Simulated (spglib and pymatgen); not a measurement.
A powder of Er(TiGa$_{2}$)$_{2}$ is tetragonal.

Simulated powder pattern, Cu Kα, λ = 1.54184 Å (kinematic, ideal powder, no thermal factors, no anomalous dispersion; the 18 strongest lines at most, above 1 %, up to 2θ = 90°):

| 2θ (°) | I/Imax (%) |
|---|---|
| 18.74 | 18 |
| 21.10 | 13 |
| 33.08 | 31 |
| 34.22 | 100 |
| 38.01 | 62 |
| 38.30 | 54 |
| 42.96 | 11 |
| 43.88 | 73 |
| 51.26 | 18 |
| 54.85 | 12 |
| 55.06 | 14 |
| 59.83 | 20 |
| 66.64 | 20 |
| 68.87 | 23 |
| 72.75 | 11 |
| 79.02 | 23 |
| 81.46 | 17 |
| 81.99 | 12 |

Task: Index the lines and give the lattice centring and cell parameters.

Result: Centring I, a = 6.695 Å, b = 6.695 Å, c = 5.415 Å, α = 90.00°, β = 90.00°, γ = 90.00°. Lines: 18.74° (110), 21.10° (101), 33.08° (002), 34.22° (211), 38.01° (220), 38.30° (112), 42.96° (202), 43.88° (301), 51.26° (222), 54.85° (400), 55.06° (312), 59.83° (213), 66.64° (303), 68.87° (332), 72.75° (431)+(501), 79.02° (521), 81.46° (512), 81.99° (224). The structure behind the pattern has space group I4/mmm (No. 139); the lines alone need not fix it.

Structure: Materials Project mp-11435, relaxed with DFT. Worked out with spglib and pymatgen to 0.01 Å.
